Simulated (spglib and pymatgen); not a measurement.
CeAl4Co: one structure

Space group Pmma (No. 51); a = 7.5838 Å, b = 4.0335 Å, c = 6.8605 Å, α = β = γ = 90.00°

```json
[
 {"atom": "Ce", "site": "2e", "symmetry": "mm2", "x": "0.2500", "y": "0.0000", "z": "0.6172"},
 {"atom": "Al", "site": "4j", "symmetry": ".m.", "x": "0.0697", "y": "0.5000", "z": "0.2971"},
 {"atom": "Al", "site": "2a", "symmetry": ".2/m.", "x": "0.0000", "y": "0.0000", "z": "0.0000"},
 {"atom": "Al", "site": "2f", "symmetry": "mm2", "x": "0.7500", "y": "0.5000", "z": "0.0411"},
 {"atom": "Co", "site": "2e", "symmetry": "mm2", "x": "0.2500", "y": "0.0000", "z": "0.1897"}
]
```

Which lines does a powder of this crystal give with neutron radiation (λ = 1.5401 Å)?

Simulated powder pattern, neutron, λ = 1.5401 Å (kinematic, ideal powder, no thermal factors, coherent scattering alone; the 30 strongest lines at most, above 1 %, up to 2θ = 90°):

| 2θ (°) | d (Å) | I/Imax (%) | hkl |
|---|---|---|---|
| 34.97 | 2.563 | 100 | (211) |
| 36.32 | 2.471 | 79 | (112) |
| 37.89 | 2.372 | 25 | (301) |
| 39.36 | 2.287 | 25 | (003) |
| 41.18 | 2.189 | 27 | (103) |
| 41.94 | 2.152 | 82 | (212) |
| 44.25 | 2.045 | 23 | (311) |
| 44.47 | 2.035 | 21 | (302) |
| 44.89 | 2.017 | 62 | (020) |
| 47.93 | 1.896 | 21 | (400) |
| 53.33 | 1.716 | 15 | (410) |
| 59.02 | 1.563 | 16 | (313) |
| 60.16 | 1.536 | 23 | (321) |
| 61.21 | 1.513 | 24 | (023) |
| 62.55 | 1.483 | 27 | (123) |
| 63.80 | 1.457 | 21 | (214) |
| 65.04 | 1.432 | 22 | (322) |
| 65.72 | 1.419 | 17 | (304) |
| 67.76 | 1.381 | 24 | (420) |
| 70.22 | 1.339 | 16 | (314) |
| 71.89 | 1.312 | 35 | (512) |
| 72.71 | 1.299 | 33 | (015) |
| 75.07 | 1.264 | 26 | (503)+(600) |
| 76.34 | 1.246 | 29 | (231) |
| 77.13 | 1.235 | 16 | (224) |
| 77.14 | 1.235 | 24 | (132) |
| 80.76 | 1.189 | 31 | (232) |
| 80.82 | 1.188 | 14 | (611) |
| 83.13 | 1.161 | 26 | (324) |
| 87.70 | 1.112 | 16 | (405) |

The structure is the DFT-relaxed one (GGA, GGA+U or r2SCAN) of Materials Project entry mp-13504. Analysis: spglib and pymatgen, 0.01 Å.
